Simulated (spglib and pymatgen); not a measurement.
Space group Pnma (No. 62); a = 7.142 Å, b = 4.455 Å, c = 7.639 Å, α = β = γ = 90.00°

```json
[
 {"atom": "Y", "site": "4c", "symmetry": ".m.", "x": "0.4868", "y": "0.2500", "z": "0.2028"},
 {"atom": "Ni", "site": "4c", "symmetry": ".m.", "x": "0.1972", "y": "0.2500", "z": "0.9169"},
 {"atom": "Sn", "site": "4c", "symmetry": ".m.", "x": "0.1904", "y": "0.7500", "z": "0.0878"}
]
```

The cell is strained by +2 % along [010]; perpendicular directions and fractional coordinates are kept.

### Question
What space group results, and how do the sites split?

### Answer
Orthorhombic, point group mmm (order 8, from 8), Pearson symbol oP12. Sites in one of the equivalent settings:

Space group Pnma (No. 62); a = 7.142 Å, b = 4.544 Å, c = 7.639 Å, α = 90.00°, β = 90.00°, γ = 90.00°

```tsv
atom	site	symmetry	x	y	z
Y	4c	.m.	0.4868	0.2500	0.2028
Ni	4c	.m.	0.1972	0.2500	0.9169
Sn	4c	.m.	0.1904	0.7500	0.0878
```

Structure: Materials Project mp-22617, relaxed with DFT. Analysis: spglib and pymatgen, 0.01 Å.
